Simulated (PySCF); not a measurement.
Gas-phase reaction: 4 PH3 + i-Si4H10 → 4 H3SiPH2 + H2

Method: PySCF energies plus ideal-gas RRHO corrections (1 bar). † marks an energy on the PBE0/def2-TZVP geometry and frequencies; other levels use their own. MP2 freezes the core. All species are closed-shell singlets. MP2 isn't extrapolated to the basis-set limit.

MP2/def2-SVP† gives ΔH°(298 K) = -21 kJ.

Problem. What do PBE0/def2-TZVP, M06-2X/def2-TZVP†, ωB97M-V/def2-TZVP† give?

Solution. PBE0/def2-TZVP: -37 kJ; M06-2X/def2-TZVP†: -46 kJ; ωB97M-V/def2-TZVP†: -43 kJ. For scale, ΔH°(298 K) is -21 kJ at this level, -43 kJ at ωB97M-V/def2-TZVP†, and runs from -50 to -4 kJ over the 17 levels computed.
